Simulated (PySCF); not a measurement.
Gas-phase reaction: FO + 3 AlF2 → Al2F6 + AlOF

Method: PySCF energies (xtb for GFN2) plus ideal-gas RRHO corrections (1 bar). The comparison is the NASA 1993 polynomial table, which mixes measured and estimated data. After a fit of one offset per element over all species, the range-separated, M06-2X, PBE0/def2-QZVP and CCSD(T)/def2-TZVPP enthalpies, where run, lie to one side of the table for AlF2 (+60 kJ/mol), Al2F6 (+36 kJ/mol), AlOF (+153 kJ/mol): a fault of the table's entry, another state or a shared error of the levels is possible; this was not checked at source. S°(298 K) at PBE0/def2-TZVP differs from the NASA 1993 table for Al2F6 (+7 J/mol/K), AlOF (+8 J/mol/K); whether the harmonic model or the table's entry is off was not settled. † marks an energy on the PBE0/def2-TZVP geometry and frequencies; other levels use their own. CCSD(T) freezes the core. 6-31G* has spherical d functions here. Open shells (unrestricted): FO (multiplicity 2, electronic degeneracy 4), AlF2 (multiplicity 2); the rest are closed-shell singlets. GFN2 has no spin-polarisation term. Spin-orbit splitting is ignored; it lowers the true energy and changes the entropy of FO. B3LYP is the form with VWN-RPA correlation. CCSD(T) isn't extrapolated to the basis-set limit. The harmonic model lacks anharmonicity and excited electronic states, which grow with temperature; levels with a mode under 35 cm⁻¹ are left out. Soft modes under 120 cm⁻¹ make the harmonic entropy rough for Al2F6. The table's entry may be an old estimate for FO, AlF2, Al2F6, AlOF (not checked at source). Warning, large T1 diagnostic: AlOF (CCSD(T)/def2-SVP†).

| level | ΔH°(298 K), kJ | minus table | ΔG°(1600 K), kJ |
|---|---|---|---|
| table | -1240.3 | - | -657.3 |
| B3LYP/6-31G* | -1198.1 | 42.2 | -633.0 |
| BLYP/def2-TZVP† | -1128.5 | 111.8 | -566.9 |
| CCSD(T)/def2-SVP† | -1255.0 | -14.7 | -693.3 |
| GFN2-xTB | -1284.9 | -44.6 | -726.7 |
| HF/def2-TZVP† | -1006.8 | 233.5 | -445.2 |
| PBE/def2-SVP | -1178.3 | 62.0 | -618.4 |
| PBE/def2-TZVP† | -1129.6 | 110.7 | -568.0 |
| r2SCAN/def2-TZVP† | -1185.1 | 55.2 | -623.4 |
| LDA/def2-TZVP† | -1248.6 | -8.3 | -687.0 |
| ωB97M-V/def2-TZVP† | -1239.7 | 0.6 | -678.1 |
